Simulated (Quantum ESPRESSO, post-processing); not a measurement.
# 4H-SiC(11-20), H on both faces: a series in the number of layers, part 11 of 11

Aim: how the results for 4H-SiC(11-20), H on both faces change with the number of layers.

Quantum ESPRESSO 7.5; plane-wave DFT, PBE, GBRV ultrasoft pseudopotentials.

So far. Step 11 (Relaxing the ions, 3 layers): The relaxation lowers the energy by 6 meV an atom. Step 14 (Relaxation with pw.x, 4 layers): The relaxation lowers the energy by 5 meV an atom.

**18. Relaxing the ions, 6 layers**

System of this step: 4H-SiC(11-20), H on both faces, 6 layers. The cell holds 64 atoms: 16 H, 24 Si and 24 C. Cell: a = 5.358 Å, b = 10.127 Å, c = 26.126 Å, α = 90.0°, β = 90.0°, γ = 90.0°. Vacuum lies along c.

File m4.relax.in:

```
&control
  prefix = 'm4.relax'
  outdir = './out'
  pseudo_dir = './pseudo'
  nstep = 80
  forc_conv_thr = 0.0006
  calculation = 'relax'
/
&system
  ibrav = 0
  nat = 64
  ntyp = 3
  ecutwfc = 40
  ecutrho = 200
  occupations = 'smearing'
  smearing = 'fd'
  degauss = 0.002
/
&electrons
  conv_thr = 1e-08
  mixing_beta = 0.4
  electron_maxstep = 120
  mixing_mode = 'plain'
/
&ions
/
ATOMIC_SPECIES
  H   1.0080  h_pbe_v1.4.uspp.F.UPF
  Si  28.0850  si_pbe_v1.uspp.F.UPF
  C   12.0110  c_pbe_v1.2.uspp.F.UPF
CELL_PARAMETERS angstrom
  5.35750969300000 0.00000000000000 0.00000000000000
  0.00000000000000 10.12656324000000 0.00000000000000
  0.00000000000000 0.00000000000000 26.12551135445025
ATOMIC_POSITIONS crystal
  H   0.870749100900 0.951530912900 0.306071433486
  H   0.462584232400 0.201530912900 0.306071433486
  H   0.795917565700 0.451530912900 0.306071433480
  H   0.204082434300 0.701530912900 0.306071433480
  H   0.901523124500 0.224428828300 0.317003417825
  H   0.234856457900 0.474428828300 0.317003417821
  H   0.765143542100 0.724428828300 0.317003417821
  H   0.431810208800 0.974428828300 0.317003417825
  Si  0.000000000000 0.000000000000 0.351985767709
  Si  0.333333333300 0.250000000000 0.351985767709
  Si  0.666666666700 0.500000000000 0.351985767709
  Si  0.333333333300 0.750000000000 0.351985767709
  C   0.000000000000 0.187500000000 0.351985767709
  C   0.333333333300 0.437500000000 0.351985767709
  C   0.666666666700 0.687500000000 0.351985767709
  C   0.333333333300 0.937500000000 0.351985767709
  Si  0.500000000000 0.000000000000 0.411191460624
  Si  0.833333333300 0.250000000000 0.411191460624
  Si  0.166666666700 0.500000000000 0.411191460624
  Si  0.833333333300 0.750000000000 0.411191460624
  C   0.500000000000 0.187500000000 0.411191460624
  C   0.833333333300 0.437500000000 0.411191460624
  C   0.166666666700 0.687500000000 0.411191460624
  C   0.833333333300 0.937500000000 0.411191460624
  Si  0.000000000000 0.000000000000 0.470397153539
  Si  0.333333333300 0.250000000000 0.470397153539
  Si  0.666666666700 0.500000000000 0.470397153539
  Si  0.333333333300 0.750000000000 0.470397153539
  C   0.000000000000 0.187500000000 0.470397153539
  C   0.333333333300 0.437500000000 0.470397153539
  C   0.666666666700 0.687500000000 0.470397153539
  C   0.333333333300 0.937500000000 0.470397153539
  Si  0.500000000000 0.000000000000 0.529602846454
  Si  0.833333333300 0.250000000000 0.529602846454
  Si  0.166666666700 0.500000000000 0.529602846454
  Si  0.833333333300 0.750000000000 0.529602846454
  C   0.500000000000 0.187500000000 0.529602846454
  C   0.833333333300 0.437500000000 0.529602846454
  C   0.166666666700 0.687500000000 0.529602846454
  C   0.833333333300 0.937500000000 0.529602846454
  Si  0.000000000000 0.000000000000 0.588808539370
  Si  0.333333333300 0.250000000000 0.588808539370
  Si  0.666666666700 0.500000000000 0.588808539370
  Si  0.333333333300 0.750000000000 0.588808539370
  C   0.000000000000 0.187500000000 0.588808539370
  C   0.333333333300 0.437500000000 0.588808539370
  C   0.666666666700 0.687500000000 0.588808539370
  C   0.333333333300 0.937500000000 0.588808539370
  Si  0.500000000000 0.000000000000 0.648014232285
  Si  0.833333333300 0.250000000000 0.648014232285
  Si  0.166666666700 0.500000000000 0.648014232285
  Si  0.833333333300 0.750000000000 0.648014232285
  C   0.500000000000 0.187500000000 0.648014232285
  C   0.833333333300 0.437500000000 0.648014232285
  C   0.166666666700 0.687500000000 0.648014232285
  C   0.833333333300 0.937500000000 0.648014232285
  H   0.401523124500 0.224428828300 0.682996582169
  H   0.734856457900 0.474428828300 0.682996582173
  H   0.265143542100 0.724428828300 0.682996582173
  H   0.931810208800 0.974428828300 0.682996582169
  H   0.370749100900 0.951530912900 0.693928566507
  H   0.962584232400 0.201530912900 0.693928566507
  H   0.295917565700 0.451530912900 0.693928566514
  H   0.704082434300 0.701530912900 0.693928566514
K_POINTS automatic
  4 2 1 0 0 0
```

Started as:

```
$ OMP_NUM_THREADS=1 mpirun -n 4 pw.x -nk 1 -in m4.relax.in > m4.relax.out
```

The program printed:

```text
[banner, memory and clock lines left out]
Program PWSCF v.7.5 starts

          URL

     Message from routine setup:
     using ibrav=0 with symmetry is DISCOURAGED, use correct ibrav instead

     bravais-lattice index     =            0
     lattice parameter (alat)  =      10.1242  a.u.
     unit-cell volume          =    9565.0324 (a.u.)^3
     number of atoms/cell      =           64
     number of atomic types    =            3
     number of electrons       =       208.00
     number of Kohn-Sham states=          125
     kinetic-energy cutoff     =      40.0000  Ry
     charge density cutoff     =     200.0000  Ry
     scf convergence threshold =      1.0E-08
     mixing beta               =       0.4000
     number of iterations used =            8  plain     mixing
     energy convergence thresh.=      1.0E-04
     force convergence thresh. =      6.0E-04
     Exchange-correlation= SLA  PW   PBE  PBE
                           (   1   4   3   4   0   0   0)
     nstep                     =           80

     celldm(1)=  10.124226  celldm(2)=   0.000000  celldm(3)=   0.000000
     celldm(4)=   0.000000  celldm(5)=   0.000000  celldm(6)=   0.000000

     crystal axes: (cart. coord. in units of alat)
               a(1) = (   1.000000   0.000000   0.000000 )
               a(2) = (   0.000000   1.890162   0.000000 )
               a(3) = (   0.000000   0.000000   4.876428 )

     reciprocal axes: (cart. coord. in units 2 pi/alat)
               b(1) = (  1.000000  0.000000  0.000000 )
               b(2) = (  0.000000  0.529055  0.000000 )
               b(3) = (  0.000000  0.000000  0.205068 )

     PseudoPot. # 1 for H  read from file:
     ./pseudo/h_pbe_v1.4.uspp.F.UPF
     Pseudo is Ultrasoft, Zval =  1.0
     Generated by new atomic code, or converted to UPF format
     Using radial grid of  615 points,  2 beta functions with:
                l(1) =   0
                l(2) =   0
     Q(r) pseudized with  8 coefficients,  rinner =    0.700

     PseudoPot. # 2 for Si read from file:
     ./pseudo/si_pbe_v1.uspp.F.UPF
     Pseudo is Ultrasoft + core correction, Zval =  4.0
     Generated by new atomic code, or converted to UPF format
     Using radial grid of  899 points,  6 beta functions with:
                l(1) =   0
                l(2) =   0
                l(3) =   1
                l(4) =   1
                l(5) =   2
                l(6) =   2
     Q(r) pseudized with  8 coefficients,  rinner =    0.900   0.900   0.900
                                                       0.900   0.900

     PseudoPot. # 3 for C  read from file:
     ./pseudo/c_pbe_v1.2.uspp.F.UPF
     Pseudo is Ultrasoft + core correction, Zval =  4.0
     Generated by new atomic code, or converted to UPF format
[...]
negative rho (up, down):  5.686E-03 0.000E+00

     End of self-consistent calculation

          k = 0.0000 0.0000 0.0000 ( 40789 PWs)   bands (ev):

   -14.7686 -14.0623 -13.6213 -13.5838 -12.9723 -12.9530 -12.9304 -12.0015
   -11.9479 -11.6644 -11.4931 -11.3787 -11.1084 -11.0616 -11.0246 -10.9479
   -10.8141 -10.6802 -10.6693 -10.5760 -10.5536 -10.2760 -10.2446 -10.1315
    -7.9467  -7.9069  -7.6220  -7.4512  -7.3381  -7.2905  -7.1545  -6.9578
    -6.9289  -6.8743  -6.8059  -6.5082  -6.4065  -6.2758  -6.2725  -6.2475
    -5.9930  -5.9345  -5.6335  -5.4959  -5.4657  -5.2373  -5.2344  -5.0653
    -4.9018  -4.8929  -4.8899  -4.4630  -4.4327  -4.2633  -4.2327  -4.1375
    -4.1104  -4.0140  -3.9669  -3.8339  -3.8029  -3.7917  -3.6717  -3.4618
    -3.3017  -3.2575  -3.1890  -3.1723  -3.1146  -2.9323  -2.8712  -2.7297
    -2.5898  -2.5097  -2.5015  -2.4898  -2.3567  -2.2672  -2.2524  -2.2138
    -2.1794  -2.1346  -2.0150  -1.8323  -1.7024  -1.6829  -1.5475  -1.5473
    -1.4706  -1.4468  -1.3931  -1.3834  -1.3096  -1.2030  -1.1398  -1.0613
    -0.8139  -0.7788  -0.5787  -0.4791  -0.3656  -0.0906   0.1072   0.1266
     3.1138   3.2456   4.1227   4.2058   4.4254   4.4729   4.6260   4.7004
     4.7721   4.8277   4.9855   5.1046   5.1476   5.2301   5.3145   5.3555
     5.4699   5.5609   5.5851   5.5873   5.7139

          k = 0.0000-0.2645 0.0000 ( 40890 PWs)   bands (ev):

   -14.4709 -14.4709 -13.7766 -13.7766 -12.6950 -12.6950 -12.2977 -12.2977
   -11.7698 -11.7698 -11.4744 -11.4744 -11.2835 -11.2835 -11.1440 -11.1440
   -10.6500 -10.6500 -10.5561 -10.5561 -10.4877 -10.4877 -10.3747 -10.3747
    -7.4813  -7.4813  -7.1602  -7.1602  -7.1325  -7.1325  -6.8885  -6.8885
    -6.8429  -6.8429  -6.7667  -6.7667  -6.5726  -6.5726  -6.4973  -6.4973
    -6.2918  -6.2918  -5.8658  -5.8658  -5.3011  -5.3011  -5.2392  -5.2392
    -4.8921  -4.8921  -4.8341  -4.8341  -4.5697  -4.5697  -4.0236  -4.0236
    -4.0116  -4.0116  -3.7070  -3.7070  -3.6805  -3.6805  -3.5527  -3.5527
    -3.4294  -3.4294  -3.0908  -3.0908  -3.0610  -3.0610  -2.7367  -2.7367
    -2.6116  -2.6116  -2.4867  -2.4867  -2.2028  -2.2028  -2.1442  -2.1442
    -1.9567  -1.9567  -1.9494  -1.9494  -1.6914  -1.6914  -1.6691  -1.6691
    -1.4453  -1.4453  -1.2351  -1.2351  -1.0678  -1.0678  -1.0383  -1.0383
    -0.8312  -0.8312  -0.6886  -0.6886  -0.2942  -0.2942  -0.1235  -0.1235
     3.4088   3.4088   3.7858   3.7858   4.0974   4.0974   4.5551   4.5551
     4.5678   4.5678   5.1100   5.1100   5.3666   5.3666   5.3739   5.3739
     5.5370   5.5371   5.7395   5.7395   5.7694

          k = 0.2500 0.0000 0.0000 ( 40864 PWs)   bands (ev):

   -14.5055 -13.8166 -13.3702 -13.3310 -12.7618 -12.7572 -12.7130 -12.5213
   -12.0714 -11.8543 -11.7243 -11.7122 -11.5669 -11.4981 -11.2244 -11.2134
   -11.0914 -11.0363 -11.0060 -10.7852 -10.3557 -10.3302 -10.1048  -9.9503
    -7.7810  -7.7184  -7.5320  -7.3967  -7.2608  -7.1884  -7.1153  -7.0673
    -6.9142  -6.7482  -6.7333  -6.6333  -6.5817  -6.4199  -6.2892  -5.9459
    -5.8603  -5.6259  -5.5474  -5.3075  -5.1978  -5.1852  -5.0910  -5.0144
    -4.9372  -4.8754  -4.4706  -4.4572  -4.2924  -4.2267  -4.2141  -4.1489
    -4.0851  -4.0354  -3.7323  -3.6758  -3.5239  -3.5146  -3.3512  -3.2887
    -3.2469  -2.9810  -2.9779  -2.9240  -2.7989  -2.6841  -2.6825  -2.5776
    -2.4718  -2.4627  -2.4335  -2.3220  -2.2971  -2.2251  -2.1617  -2.1596
    -2.0915  -1.9807
[key lines of the parts left out:]
total energy              =    -525.50040216 Ry
the Fermi energy is     0.7699 ev
convergence has been achieved in   9 iterations
```

Wall time 1.8 h (4 MPI ranks of Arm Neoverse N1, shared host); peak memory 3 GiB.

The run was cut off at its time limit.

**19. The series side by side**

The series in one table:

| the number of layers | energy (eV) | gap along the path (eV) | vacuum level over the valence top of the mesh (eV) | dipole at 0.1 V/Å (e Å) | 4πα/A (Å) |
| --- | --- | --- | --- | --- | --- |
| 2 layers | -2552.7915 | 4.301 | 5.847 | 0.1214 | 4.048 |
| 3 layers | -3702.0203 | 3.713 | 5.491 | 0.1616 | 5.391 |
| 4 layers | -4851.2831 | 3.451 | 5.341 | 0.201 | 6.705 |

**20. Worked from the printed numbers**

4πα/A grows by 0.870 Å for each Å of thickness (clamped-ion); 1 − 1/ε = 0.870 gives ε = 7.7.

**21. Outcome**

| Item | Value |
| --- | --- |
| clamped-ion ε from the slope of 4πα/A against thickness | 7.7 |
| gap at 4 layers | 3.45 eV |

The series holds 3 members; clamped-ion ε from the slope of 4πα/A against thickness: 7.7; gap at 4 layers: 3.45 eV (PBE, GBRV ultrasoft). So near one, the clamped-ion slope is touchy: 0.01 in it moves ε by 0.6. The gap goes from 4.30 to 3.45 eV as the slab grows from 4.1 to 7.1 Å; the bulk has 2.23 eV on its mesh, and the excess falls as thickness to the power -0.9. 2 of the planned members gave no usable result. Semilocal gaps are too small; no spin-orbit coupling; every broken bond is capped, which crowds large atoms; the ions are held in the field.

[Logs are printed without paths, hosts, clocks, repeated set-up lines and the standing remarks that a program may print on its own settings, such as how far it seeks lower states.]

[Hosts, paths, dates, database ids (printed as entryN), source tags and the programs' standing remarks are cut or masked in the printed files.]

[Maps of the electrostatic potential energy from the unnamed code leave out the sawtooth potential of an applied field or a dipole correction, so their vacuum need not be flat; planar profiles and work functions include it.]
